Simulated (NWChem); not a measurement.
System: C$_{4}$H$_{9}$O, doublet; SMILES C[CH]CCO

```xyz
14

C      0.5372    -2.2602    -0.1559
C     -0.5464    -1.3283     0.2655
C     -0.6578     0.0575    -0.2744
C      0.3126     1.0757     0.3787
O      0.1321     2.3945    -0.0968
H      0.8106    -2.1170    -1.2241
H      1.4832    -2.1145     0.4257
H      0.2550    -3.3241    -0.0115
H     -1.1468    -1.5910     1.1534
H     -0.4473     0.0555    -1.3716
H     -1.6849     0.4605    -0.1437
H      1.3641     0.7168     0.2459
H      0.1250     1.1093     1.4724
H      0.3106     2.3802    -1.0552
```
Atoms are numbered in this order, from 1.

Computed with NWChem. Spin-unrestricted. The geometry was optimised at PBE-D3(BJ)/def2-SVP, spin-unrestricted. No stability test was run on the SCF state.

For level N12/def2-SVP:

```
Quantity                                                     Result
-----------------------------------------------------------  ------
highest occupied level (eV)                                   -3.91
lowest empty minus highest occupied level, either spin (eV)    2.00
```

**Question.** What are these values for level KT2/def2-SVP?

**Answer.** 
| Item | Result |
|---|---|
| highest occupied level (eV) | -4.21 |
| lowest empty minus highest occupied level, either spin (eV) | 2.17 |
